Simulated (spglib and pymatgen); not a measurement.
TmAsPd: a form to analyse

Input:

```cif
data_As4Pd4Tm4
_chemical_formula_sum 'Tm4 As4 Pd4'
_space_group_name_H-M_alt 'P 1'
_space_group_IT_number 1
_cell_length_a 6.97622
_cell_length_b 4.06321
_cell_length_c 7.86686
_cell_angle_alpha 90.000
_cell_angle_beta 90.000
_cell_angle_gamma 90.000
loop_
_space_group_symop_operation_xyz
  'x, y, z'
loop_
_atom_site_label
_atom_site_type_symbol
_atom_site_fract_x
_atom_site_fract_y
_atom_site_fract_z
_atom_site_occupancy
Tm1 Tm 0.53423 0.25000 0.30821 1
Tm2 Tm 0.46577 0.75000 0.69179 1
Tm3 Tm 0.96577 0.75000 0.80821 1
Tm4 Tm 0.03423 0.25000 0.19179 1
As1 As 0.24357 0.25000 0.87878 1
As2 As 0.75643 0.75000 0.12122 1
As3 As 0.25643 0.75000 0.37878 1
As4 As 0.74357 0.25000 0.62122 1
Pd1 Pd 0.64173 0.25000 0.93697 1
Pd2 Pd 0.35827 0.75000 0.06303 1
Pd3 Pd 0.85827 0.75000 0.43697 1
Pd4 Pd 0.14173 0.25000 0.56303 1
```

Determine the space group and list the independent atoms.

Orthorhombic, point group mmm, Pearson symbol oP12; the primitive cell holds 12 atoms. Sites, in one of the equivalent choices of origin:

Space group Pnma (No. 62); a = 6.976 Å, b = 4.063 Å, c = 7.867 Å, α = 90.00°, β = 90.00°, γ = 90.00°

```tsv
atom	site	symmetry	x	y	z
Tm	4c	.m.	0.0342	0.2500	0.1918
As	4c	.m.	0.2436	0.2500	0.8788
Pd	4c	.m.	0.1417	0.2500	0.5630
```

The structure is the DFT-relaxed one (GGA, GGA+U or r2SCAN) of Materials Project entry mp-1095625. By spglib and pymatgen, symprec 0.01 Å.
